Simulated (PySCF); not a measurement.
Gas-phase reaction: 3 GeH₂F₂ → GeH₄ + 2 GeF₂ + 2 HF

Method: PySCF energies plus ideal-gas RRHO corrections (1 bar). † marks an energy on the PBE0/def2-TZVP geometry and frequencies; other levels use their own. CCSD(T) freezes the core. 6-31G* has spherical d functions here. All species are closed-shell singlets. B3LYP is the form with VWN-RPA correlation. Ge: all electrons, no relativistic terms. GeH₂F₂: computed as isolated molecules; such fragments, hydroxides, amides, oligomers or adducts are transient or little studied in the gas. CCSD(T) isn't extrapolated to the basis-set limit; its ΔH°(298 K) is 217.3 kJ in def2-SVP and 205.1 kJ in def2-TZVPP. The harmonic model lacks anharmonicity and excited electronic states, which grow with temperature; levels with a mode under 35 cm⁻¹ are left out.

| level | ΔE electronic, kJ | ΔH°(298 K), kJ | ΔS°(298 K), J/K | ΔG°(1400 K), kJ |
|---|---|---|---|---|
| B3LYP/6-31G* | 212 | 208 | 276 | -172 |
| CCSD(T)/def2-TZVPP† | 207 | 205 | 275 | -173 |
| HF/6-31G* | 270 | 265 | 278 | -121 |
| HF/def2-TZVP† | 243 | 241 | 275 | -137 |
| PBE0/def2-TZVP | 190 | 188 | 275 | -190 |
ΔH° is lowest at PBE0/def2-TZVP and highest at HF/6-31G*. No reference value is set beside these.
